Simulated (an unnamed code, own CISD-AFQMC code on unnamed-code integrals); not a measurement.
CHCl, SMILES `[CH]Cl` (triplet; the order of the spin states depends on the level) (charge 0, multiplicity 3). This triplet lies 0.24 eV above the relaxed singlet at the level composite: frozen-core CCSD(T) with HF/cc-pV5Z and the correlation energy extrapolated as X^-3 from cc-pVQZ and cc-pV5Z, plus phaseless AFQMC minus CCSD(T) in cc-pVTZ // PBE0-D3(BJ)/def2-TZVP (unnamed code); other levels give the other order.

Z-matrix (Å, degrees):
```
C
H 1 1.0833
Cl 1 1.6460 2 127.33
```
Charge 0, spin multiplicity 3.

Frozen-core correlation energies in cc-pVDZ at a geometry from PBE0-D3(BJ)/def2-TZVP, on an HF energy of -497.85037 Ha (<S^2> = 2.02). Wave-function levels are from the unnamed code, the walk from an own CISD-AFQMC code on the unnamed code integrals (time step 0.005/Ha, trial state from CCSD amplitudes, largest double 0.03).

```json
[
 {"level": "MP2", "correlation energy (mHa)": "-223.1"},
 {"level": "CCSD", "correlation energy (mHa)": "-250.2"},
 {"level": "CCSD(T)", "correlation energy (mHa)": "-256.3"},
 {"level": "CCSDT(Q)", "correlation energy (mHa)": "-257.5"}
]
```

Q: What correlation energy does phaseless AFQMC give, and where does it lie among these levels?

A: -257.3 ± 0.3 mHa (one standard error). AFQMC minus each level: MP2 -34.1 mHa, CCSD -7.0 mHa, CCSD(T) -1.0 mHa, CCSDT(Q) +0.2 mHa.
